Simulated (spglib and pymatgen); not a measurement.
Simulated powder pattern, Cu Kα, λ = 1.54184 Å (kinematic, ideal powder, no thermal factors, no anomalous dispersion; the 14 strongest lines at most, above 1 %, up to 2θ = 90°):

```tsv
2θ (°)	I/Imax (%)
17.35	20
24.37	10
24.63	14
27.59	24
34.92	23
37.14	100
39.42	23
49.94	11
52.17	13
53.80	10
58.39	16
59.90	10
65.41	10
75.45	10
```

### Question
To which candidate does the pattern belong?
A) TmMgAu, P-62m (No. 189), a = b = 7.4808 Å, c = 4.0348 Å, α = β = 90.00°, γ = 120.00°
B) Tm2MgNi2, P4/mbm (No. 127), a = b = 7.2286 Å, c = 3.6526 Å, α = β = γ = 90.00°
C) TmNiC2, Amm2 (No. 38), a = 3.4937 Å, b = 4.4669 Å, c = 5.9349 Å, α = β = γ = 90.00°
D) TmMgSn, I4/mmm (No. 139), a = b = 4.3407 Å, c = 15.7224 Å, α = β = γ = 90.00°

### Answer
B, Tm2MgNi2, P4/mbm (No. 127), a = b = 7.2286 Å, c = 3.6526 Å, α = β = γ = 90.00°

Other candidates: TmMgAu, DFT-relaxed, Materials Project mp-1206259; TmNiC2, DFT-relaxed, Materials Project mp-4037; TmMgSn, DFT-relaxed, Materials Project mp-1072345.

Structure: Materials Project mp-1206769, relaxed with DFT. By spglib and pymatgen, symprec 0.01 Å.
